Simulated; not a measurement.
# W2NO2 monolayer: from the cell to its phonons

How does W2NO2 monolayer vibrate, and is this structure a minimum?

Calculated with an electronic-structure code; DFT LDA, scalar-relativistic, plane waves, PAW.

Report form: the programs' logs are mostly left out.

## (1) The starting structure

The cell holds 5 atoms: 1 N, 2 W and 2 O. Cell: a = 2.900 Å, b = 2.900 Å, c = 20.000 Å, α = 90.0°, β = 90.0°, γ = 120.0°. Vacuum lies along c.

## (2) Rough relaxation

A rough relaxation comes first, because large forces or stress need no tight tolerances yet.

The program solves this slab on a cell height of its own, 32.6 Å, in place of the one typed.

input.yaml reads:

```yaml
crystal:
  lattice:
    - [2.9, 0.0, 0.0]
    - [-1.45, 2.51147, 0.0]
    - [0.0, 0.0, 20.0]
  atoms:
    - { symbol: "N", position: [0.0, 0.0, 0.5] }
    - { symbol: W, position: [0.333333, 0.666667, 0.56] }
    - { symbol: W, position: [0.666667, 0.333333, 0.44] }
    - { symbol: O, position: [0.666667, 0.333333, 0.61] }
    - { symbol: O, position: [0.333333, 0.666667, 0.39] }
  periodic: [true, true, false]
kpoints:
  mp_grid: { grid: [9, 9, 1] }
hamiltonian:
  xc: lda
scf:
  occupations: { method: gaussian, width: 0.1 }
output:
  forces: true
  stress: true
  eigenvalues: true
relax:
  adjacent_minimum: "off"
  f_tol: 0.05
  max_steps: 80
  cell: { stress_2d_tol: 0.02 }
```

Launch:

```bash
$ dft run input.yaml --threads 8 --pin off --max-ram 14336MiB --backend cpu --events-out ev --progress --plain --runs-dir out
```

It took 47 s on 8 threads of Intel Xeon Platinum 8488C (Sapphire Rapids), shared host; peak memory 0.83 GiB.

This run has no spin polarisation although its electron count is odd.

The steps of the relaxation:

| step | energy less that of the first step (eV) | largest force component (eV/Å) | volume (Å³) |
| --- | --- | --- | --- |
| 1 | 0.0000 | 3.7184 | 237.43 |
| 2 | -0.7441 | 0.6999 | 250.96 |
| 3 | -0.7589 | 0.1638 | 250.19 |
| 4 | -0.7600 | 0.0698 | 250.71 |
| 5 | -1.0894 | 1.6272 | 266.64 |
| 6 | 0.3039 | 9.0251 | 287.95 |
| 7 | -1.2491 | 0.7520 | 278.52 |
| 8 | -1.2902 | 0.1647 | 276.69 |
| 9 | -1.2928 | 0.1750 | 275.93 |
| 10 | -1.2940 | 0.0012 | 275.66 |
| 11* | -1.3937 | 0.0045 | 275.66 |
| 12 | -1.3957 | 0.0010 | 277.85 |
| 13 | -1.3955 | 0.0001 | 278.08 |
| 14* | -1.3981 | 0.0001 | 278.08 |

Relaxation steps marked * repeat the geometry before them on a plane-wave basis chosen anew for their cell, so energy and pressure can jump there. Relaxation step 6 was tried and not accepted.

The run keeps the 12 symmetry operations that it works with, so distortions that break them were not tested.

| cell as run | before | after | change |
| --- | --- | --- | --- |
| a (Å) | 2.900 | 3.138 | +8.2 % |
| b (Å) | 2.900 | 3.138 | +8.2 % |

The atoms that moved most (Å, along periodic axes as changes of fractional coordinates times the final cell, across vacuum about the mean position):

| atom | dx | dy | dz | length |
| --- | --- | --- | --- | --- |
| W3 | 0.000 | 0.000 | 0.175 | 0.175 |
| W2 | 0.000 | 0.000 | -0.175 | 0.175 |
| O4 | 0.000 | 0.000 | -0.161 | 0.161 |
| O5 | 0.000 | 0.000 | 0.161 | 0.161 |

The relaxed structure:

```xyz
5
Lattice="3.1384 0.0000 0.0000 -1.5692 2.7180 0.0000 0.0000 0.0000 32.6000" Properties=species:S:1:pos:R:3
N     0.0000    0.0000   10.0000
W     0.0000    1.8120   11.0246
W     1.5692    0.9060    8.9754
O     1.5692    0.9060   12.0392
O     0.0000    1.8120    7.9608
```

This step gave:

```yaml
gap_on_the_k_mesh: 0 eV
area_per_atom: 1.706 Å²
```

The relaxation ends with a largest force component of 1.1e-4 eV/Å.

## (3) Relaxation

The cell and atoms are relaxed, since residual forces and stress would shift the frequencies.

input.yaml reads:

```yaml
crystal:
  lattice:
    - [3.1384247018, 0.0, 0.0]
    - [-1.5692123509, 2.7179555196, 0.0]
    - [0.0, 0.0, 32.6]
  atoms:
    - { symbol: "N", position: [0.0, 0.0, 0.3067484663] }
    - { symbol: W, position: [0.3333333333, 0.6666666667, 0.3381771017] }
    - { symbol: W, position: [0.6666666667, 0.3333333333, 0.2753198308] }
    - { symbol: O, position: [0.6666666667, 0.3333333333, 0.3693014469] }
    - { symbol: O, position: [0.3333333333, 0.6666666667, 0.2441954856] }
  periodic: [true, true, false]
kpoints:
  mp_grid: { grid: [15, 15, 1] }
hamiltonian:
  xc: lda
scf:
  occupations: { method: gaussian, width: 0.1 }
output:
  forces: true
  stress: true
  eigenvalues: true
  write_density: true
  write_potential: true
  elf: true
  volumetric_format: npy
relax:
  adjacent_minimum: "off"
  f_tol: 0.005
  max_steps: 80
  cell: { stress_2d_tol: 0.02 }
```

It took 32 s on 8 threads; peak memory 0.92 GiB.

Little changed from the start: no atom moved by 0.005 Å and no cell edge by 0.1 %.

Numbers from this step:

* area per atom: 1.704 Å²

Valence density in the ac plane at fractional y = 0.333, with atoms of W and O within 0.2 Å of it. It is the smooth field of the valence electrons, not physical close to the nuclei.

Values in e/Å³, 24 rows by 16 columns, each cell a mean:
```
0.0 0.0 0.0 0.0 0.0 0.0 0.0 0.0 0.0 0.0 0.0 0.0 0.0 0.0 0.0 0.0
0.0 0.0 0.0 0.0 0.0 0.0 0.0 0.0 0.0 0.0 0.0 0.0 0.0 0.0 0.0 0.0
0.0 0.0 0.0 0.0 0.0 0.0 0.0 0.0 0.0 0.0 0.0 0.0 0.0 0.0 0.0 0.0
0.0 0.0 0.0 0.0 0.0 0.0 0.0 0.0 0.0 0.0 0.0 0.0 0.0 0.0 0.0 0.0
0.0 0.0 0.0 0.0 0.0 0.0 0.0 0.0 0.0 0.0 0.0 0.0 0.0 0.0 0.0 0.0
0.0 0.0 0.0 0.0 0.0 0.0 0.0 0.0 0.0 0.0 0.0 0.0 0.0 0.0 0.0 0.0
0.0 0.0 0.0 0.0 0.0 0.0 0.0 0.0 0.0 0.0 0.0 0.0 0.0 0.0 0.0 0.0
0.0 0.0 0.0 0.0 0.0 0.0 0.0 0.0 0.0 0.0 0.0 0.0 0.0 0.0 0.0 0.0
0.0 0.0 0.0 0.0 0.0 0.0 0.0 0.0 0.0 0.0 0.0 0.0 0.0 0.0 0.0 0.0
0.0 0.0 0.0 0.0 0.0 0.0 0.0 0.0 0.0 0.0 0.0 0.0 0.0 0.0 0.0 0.0
0.0 0.0 0.0 0.0 0.0 0.0 0.0 0.0 0.0 0.0 0.0 0.0 0.0 0.0 0.0 0.0
0.0 0.0 0.0 0.0 0.0 0.0 0.0 0.0 0.0 0.0 0.0 0.0 0.0 0.0 0.0 0.0
0.0 0.0 0.0 0.0 0.0 0.0 0.0 0.0 0.0 0.0 0.0 0.0 0.0 0.0 0.0 0.0
0.0 0.0 0.0 0.0 0.0 0.0 0.0 0.0 0.0 0.0 0.0 0.0 0.0 0.0 0.0 0.0
0.1 0.1 0.0 0.0 0.1 0.1 0.2 0.3 0.8 1.4 2.1 2.2 1.7 0.9 0.4 0.2
0.4 0.5 0.6 0.7 0.6 0.5 0.5 0.7 1.2 2.2 2.9 3.0 2.4 1.5 0.8 0.5
0.5 0.6 0.7 0.7 0.6 0.6 0.5 0.6 0.8 1.1 1.3 1.3 1.2 0.9 0.6 0.5
0.5 0.4 0.4 0.4 0.4 0.4 0.7 1.6 3.0 4.0 4.1 4.1 4.2 3.4 2.0 0.9
0.1 0.2 0.2 0.2 0.2 0.2 0.1 0.1 0.1 0.1 0.1 0.1 0.1 0.1 0.1 0.1
0.0 0.0 0.0 0.0 0.0 0.0 0.0 0.0 0.0 0.0 0.0 0.0 0.0 0.0 0.0 0.0
0.0 0.0 0.0 0.0 0.0 0.0 0.0 0.0 0.0 0.0 0.0 0.0 0.0 0.0 0.0 0.0
0.0 0.0 0.0 0.0 0.0 0.0 0.0 0.0 0.0 0.0 0.0 0.0 0.0 0.0 0.0 0.0
0.0 0.0 0.0 0.0 0.0 0.0 0.0 0.0 0.0 0.0 0.0 0.0 0.0 0.0 0.0 0.0
0.0 0.0 0.0 0.0 0.0 0.0 0.0 0.0 0.0 0.0 0.0 0.0 0.0 0.0 0.0 0.0
```
Columns run along a (3.1 Å), rows up along c (32.6 Å). Atoms in or near the plane, at fractional coordinates: W at (0.67, 0.28), O at (0.67, 0.37).

Electrostatic potential energy in the ac plane at fractional y = 0.333, with atoms of W and O within 0.2 Å of it. With pseudopotentials it is smooth inside the atoms' cores, unlike the true potential.

Values in eV, 24 rows by 16 columns, each cell a mean:
```
  0   0   0   0   0   0   0   0   0   0   0   0   0   0   0   0
  0   0   0   0   0   0   0   0   0   0   0   0   0   0   0   0
  0   0   0   0   0   0   0   0   0   0   0   0   0   0   0   0
  0   0   0   0   0   0   0   0   0   0   0   0   0   0   0   0
  0   0   0   0   0   0   0   0   0   0   0   0   0   0   0   0
  0   0   0   0   0   0   0   0   0   0   0   0   0   0   0   0
  0   0   0   0   0   0   0   0   0   0   0   0   0   0   0   0
  0   0   0   0   0   0   0   0   0   0   0   0   0   0   0   0
  0   0   0   0   0   0   0   0   0   0   0   0   0   0   0   0
  0   0   0   0   0   0   0   0   0   0   0   0   0   0   0   0
  0   0   0   0   0   0   0   0   0   0   0   0   0   0   0   0
  0   0   0   0   0   0   0   0   0   0   0   0   0   0   0   0
  0   0   0   0   0   0   0   0   0   0   0   0   0   0   0   0
  0   0   0   0   0   0   0   0   0   0   0   0   0   0   0   0
 -2  -2  -2  -2  -2  -2  -2  -3 -10 -14 -16 -16 -15 -11  -5  -2
-14 -17 -20 -21 -19 -16 -12 -12 -19 -22 -23 -23 -23 -20 -14 -11
-12 -13 -14 -14 -14 -13 -13 -15 -18 -19 -20 -20 -19 -18 -16 -13
-15 -10  -7  -7  -9 -13 -22 -32 -35 -36 -37 -37 -37 -35 -33 -26
 -3  -2  -2  -2  -2  -2  -3  -4  -5  -6  -7  -7  -6  -5  -4  -3
  0   0   0   0   0   0   0   0   0   0   0   0   0   0   0   0
  0   0   0   0   0   0   0   0   0   0   0   0   0   0   0   0
  0   0   0   0   0   0   0   0   0   0   0   0   0   0   0   0
  0   0   0   0   0   0   0   0   0   0   0   0   0   0   0   0
  0   0   0   0   0   0   0   0   0   0   0   0   0   0   0   0
```
Columns run along a (3.1 Å; values clipped at the 3rd and 97th percentile), rows up along c (32.6 Å). Atoms in or near the plane, at fractional coordinates: W at (0.67, 0.28), O at (0.67, 0.37).

ELF in the ac plane at fractional y = 0.333, with atoms of W and O within 0.2 Å of it. It is the smooth field of the valence electrons, not physical close to the nuclei.

Ten even steps from '_' (0.00) to '@' (0.71), each cell a mean:
```
________________________________
________________________________
________________________________
________________________________
________________________________
________________________________
________________________________
________________________________
________________________________
________________________________
________________________________
________________________________
________________________________
__________________........______
--..______::++##@@@@@@@@@@@@%%**
--::--------==**####****####**==
====++++====----====++++====----
::--====--::--**%%%%**++##%%##==
==++****++==--................::
________________________________
________________________________
________________________________
________________________________
________________________________
```
Columns run along a (3.1 Å), rows up along c (32.6 Å). Atoms in or near the plane, at fractional coordinates: W at (0.67, 0.28), O at (0.67, 0.37).

## (4) Relaxing to small forces for the phonons

Phonons need a cell at rest on their own settings, so the relaxation is repeated with tight tolerances on forces and stress on the k mesh and occupations of the first response run.

input.yaml reads:

```yaml
crystal:
  lattice:
    - [3.1365523451, 0.0, 0.0]
    - [-1.5682761726, 2.7163340112, 0.0]
    - [0.0, 0.0, 32.6]
  atoms:
    - { symbol: "N", position: [0.0, 0.0, 0.3067484663] }
    - { symbol: W, position: [0.3333333333, 0.6666666667, 0.3382146652] }
    - { symbol: W, position: [0.6666666667, 0.3333333333, 0.2752822673] }
    - { symbol: O, position: [0.6666666667, 0.3333333333, 0.3694151977] }
    - { symbol: O, position: [0.3333333333, 0.6666666667, 0.2440817348] }
  periodic: [true, true, false]
kpoints:
  mp_grid: { grid: [18, 18, 1] }
hamiltonian:
  xc: lda
scf:
  occupations: { method: methfessel_paxton, width: 0.15 }
output:
  forces: true
  stress: true
  eigenvalues: true
relax:
  adjacent_minimum: "off"
  f_tol: 0.001
  max_steps: 60
  cell: { stress_2d_tol: 0.002 }
```

Run time: 33 s. Hardware: 8 threads; peak memory 0.98 GiB.

Little changed from the start: no atom moved by 0.005 Å and no cell edge by 0.1 %.

Numbers from this step:

```yaml
area_per_atom: 1.703 Å²
```

The largest force component left is 0.039 meV/Å, within the tolerances set.

## (5) Modes at Γ

The zone centre comes first: it holds the modes that light can see, as far as symmetry allows. No field response is asked, since the mesh shows no gap.

input.yaml reads:

```yaml
crystal:
  lattice:
    - [3.1360870587, 0.0, 0.0]
    - [-1.5680435294, 2.7159310613, 0.0]
    - [0.0, 0.0, 32.6]
  atoms:
    - { symbol: "N", position: [0.0, 0.0, 0.3067484663] }
    - { symbol: W, position: [0.3333333333, 0.6666666667, 0.3382181706] }
    - { symbol: W, position: [0.6666666667, 0.3333333333, 0.2752787619] }
    - { symbol: O, position: [0.6666666667, 0.3333333333, 0.3694405224] }
    - { symbol: O, position: [0.3333333333, 0.6666666667, 0.2440564101] }
  periodic: [true, true, false]
kpoints:
  mp_grid: { grid: [18, 18, 1] }
hamiltonian:
  xc: lda
scf:
  occupations: { method: methfessel_paxton, width: 0.15 }
output:
  eigenvalues: true
phonons:
  method: dfpt
```

It took 4.9 min on 8 threads; peak memory 2.4 GiB; 18 min of CPU time.

Numbers from this step:

```
sum-rule residual before enforcement                    : 4.89e-5 eV/Å²
point group                                             : -3m
highest optical mode at the zone centre (no LO-TO term) : 716.8 cm⁻¹
lowest optical zone-centre mode                         : 123.5 cm⁻¹
```

Patterns of degenerate modes are one choice out of their space. The modes at Γ (shares of kinetic energy by element, %):

| mode | frequency (cm⁻¹) | symmetry | N % | W % | O % |
| --- | --- | --- | --- | --- | --- |
| 1 | 0.0 | acoustic | 3 | 89 | 8 |
| 2 | 0.0 | acoustic | 3 | 89 | 8 |
| 3 | 0.0 | acoustic | 3 | 89 | 8 |
| 4 | 123.5 | Eg | 0 | 95 | 5 |
| 5 | 123.5 | Eg | 0 | 95 | 5 |
| 6 | 234.9 | A1g | 0 | 92 | 8 |
| 7 | 391.4 | Eu | 2 | 9 | 89 |
| 8 | 391.4 | Eu | 2 | 9 | 89 |
| 9 | 432.0 | Eg | 0 | 5 | 95 |
| 10 | 432.0 | Eg | 0 | 5 | 95 |
| 11 | 464.3 | A2u | 63 | 10 | 27 |
| 12 | 542.4 | A1g | 0 | 8 | 92 |
| 13 | 554.1 | A2u | 33 | 2 | 65 |
| 14 | 716.8 | Eu | 95 | 2 | 3 |
| 15 | 716.8 | Eu | 95 | 2 | 3 |

Displacements in mode 5 (123.5 cm⁻¹), the largest set to 1:
```
N1   0.00  0.00  0.00
W2   1.00  0.89  0.00
W3  -1.00 -0.89  0.00
O4   0.79  0.70  0.00
O5  -0.79 -0.70  0.00
```

Displacements in mode 11 (464.3 cm⁻¹), the largest set to 1:
```
N1   0.00  0.00  1.00
W2   0.00  0.00 -0.08
W3   0.00  0.00 -0.08
O4   0.00  0.00  0.43
O5   0.00  0.00  0.43
```

Before it was imposed, the acoustic sum rule was missed by 4.9e-5 eV/Å². Small misses are needed for a sound result but don't prove that mesh and cutoff are converged. The lowest optical mode is real, 124 cm⁻¹.

## (6) Phonons on a q mesh

Stability and thermal properties need the whole zone. Linear response on a 2×2×1 q mesh gives force constants as far as a supercell of that size would.

input.yaml, as its differences from that of step 5:

```diff
@@ -22 +22,10 @@
   method: dfpt
+  qmesh: [2, 2, 1]
+  temperatures: { t_max: 1000, t_step: 50 }
+  qpath:
+    path:
+      - [0.0, 0.0, 0.0]
+      - [0.5, 0.0, 0.0]
+      - [0.33333333, 0.33333333, 0.0]
+      - [0.0, 0.0, 0.0]
+    npoints: 10
```

Elapsed: 8.3 min, on 8 threads; peak memory 2.1 GiB.

This step gave:

* sum-rule residual before enforcement: 6.88e-5 eV/Å²
* lowest frequency on the path: -134.0 cm⁻¹
* highest frequency on the path or at a solved wavevector: 724.4 cm⁻¹
* lowest mode on the q mesh (acoustic modes at Γ apart): -134.0 cm⁻¹

Frequencies (cm⁻¹) solved at each irreducible wavevector; negative means imaginary. Frequencies by wavevector, by row:

| q in reciprocal lattice units | star | mode 1 | mode 2 | mode 3 | mode 4 | mode 13 | mode 14 | mode 15 |
| --- | --- | --- | --- | --- | --- | --- | --- | --- |
| 0 0 0 | 1 | 0 | 0 | 0 | 123.5 | 554.1 | 716.8 | 716.8 |
| 0 -0.5 0 | 3 | -134 | -50.9 | 136 | 144.7 | 517.1 | 693.7 | 724.4 |

Interpolated from a 2×2×1 q mesh, rough between the solved points. The phonon branches at the labelled points (cm⁻¹):

| point | branch 1 | branch 2 | branch 3 | branch 4 | branch 12 | branch 13 | branch 14 | branch 15 |
| --- | --- | --- | --- | --- | --- | --- | --- | --- |
| Γ | 0 | 0 | 0 | 124 | 542 | 554 | 717 | 717 |
| halfway | 47 | 69 | 95 | 124 | 505 | 518 | 699 | 715 |
| M | -134 | -51 | 136 | 145 | 493 | 517 | 694 | 724 |
| halfway | -109 | 80 | 134 | 138 | 486 | 510 | 694 | 717 |
| K | -75 | 119 | 119 | 137 | 475 | 502 | 702 | 702 |
| halfway | 43 | 90 | 104 | 116 | 497 | 507 | 696 | 715 |
| Γ | 0 | 0 | 0 | 124 | 542 | 554 | 717 | 717 |

Tetrahedra on a 24×24×1 mesh, mean over bins of 10 cm-1. Interpolated from a 2×2×1 q mesh, rough between the solved points. The phonon density of states by wavenumber; read off at these points:

| wavenumber (cm⁻¹) | phonon density of states (1/cm⁻¹/cell) |
| --- | --- |
| -135 | 0.00216 |
| -105 | 0.00748 |
| -75 | 0.0087 |
| -45 | 0.00493 |
| -15 | 0.00234 |
| 15 | 0.00464 |
| 45 | 0.0144 |
| 75 | 0.0172 |
| 105 | 0.0425 |
| 135 | 0.0511 |
| 165 | 0.0306 |
| 195 | 0 |
| 225 | 0.0416 |
| 255 | 0 |
| 285 | 0 |
| 305 | 0 |
| 335 | 0 |
| 365 | 0 |
| 395 | 0.0136 |
| 425 | 0.146 |
| 455 | 0.00484 |
| 485 | 0.0501 |
| 505 | 0.0634 |
| 515 | 0.0380 |
| 545 | 0.0061 |
| 575 | 0 |
| 605 | 0 |
| 635 | 0 |
| 665 | 0 |
| 695 | 0.0791 |
| 715 | 0.0847 |
| 725 | 0.0162 |

[end of part 1 of 2]

[Logs are printed without paths, hosts, clocks, repeated set-up lines and the standing remarks that a program may print on its own settings, such as how far it seeks lower states.]

[Hosts, paths, dates, database ids (printed as entryN), source tags and the programs' standing remarks are cut or masked in the printed files.]
